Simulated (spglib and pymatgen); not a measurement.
```yaml
crystal:
  lattice:
    - [-4.25282, 4.25282, 4.25282]
    - [4.25282, -4.25282, 4.25282]
    - [4.25282, 4.25282, -4.25282]
  atoms:
    - { symbol: Er, position: [0.00000, 0.00000, 0.50000] }
    - { symbol: Er, position: [0.00000, 0.50000, 0.00000] }
    - { symbol: Er, position: [0.50000, 0.50000, 0.50000] }
    - { symbol: Er, position: [0.50000, 0.00000, 0.00000] }
    - { symbol: Ga, position: [0.75000, 0.25000, 0.50000] }
    - { symbol: Ga, position: [0.25000, 0.75000, 0.50000] }
    - { symbol: Ga, position: [0.50000, 0.75000, 0.25000] }
    - { symbol: Ga, position: [0.50000, 0.25000, 0.75000] }
    - { symbol: Ga, position: [0.25000, 0.50000, 0.75000] }
    - { symbol: Ga, position: [0.75000, 0.50000, 0.25000] }
    - { symbol: Ga, position: [0.70235, 0.70235, 0.00000] }
    - { symbol: Ga, position: [0.29765, 0.29765, 0.00000] }
    - { symbol: Ga, position: [0.00000, 0.70235, 0.70235] }
    - { symbol: Ga, position: [0.00000, 0.29765, 0.29765] }
    - { symbol: Ga, position: [0.70235, 0.00000, 0.70235] }
    - { symbol: Ga, position: [0.29765, 0.00000, 0.29765] }
    - { symbol: Pd, position: [0.00000, 0.00000, 0.00000] }
```

Task: Give the reciprocal lattice vectors (with 2π) and the volume of the Brillouin zone.

Result: rows in 1/Å:
```
0.0000  0.7387  0.7387
0.7387  0.0000  0.7387
0.7387  0.7387  0.0000
```

Zone volume 0.8062 Å⁻³.

Task: Reduce the Γ-centred 8×8×8 Monkhorst–Pack mesh by symmetry and time reversal: how many points are left?

Result: 29 of 512.

Task: Which high-symmetry points and path would a band plot use?

Result: One answer among several that fit: the path of Hinuma et al. (seekpath, lattice type cI1): Γ–H, H–N, N–Γ, Γ–P, P–H, P–N.

| point | k1 | k2 | k3 |
|---|---|---|---|
| Γ | 0.0000 | 0.0000 | 0.0000 |
| H | 0.5000 | -0.5000 | 0.5000 |
| N | 0.0000 | 0.0000 | 0.5000 |
| P | 0.2500 | 0.2500 | 0.2500 |

The structure is the DFT-relaxed one (GGA, GGA+U or r2SCAN) of Materials Project entry mp-1181425. (spglib and pymatgen; tolerance 0.01 Å.)
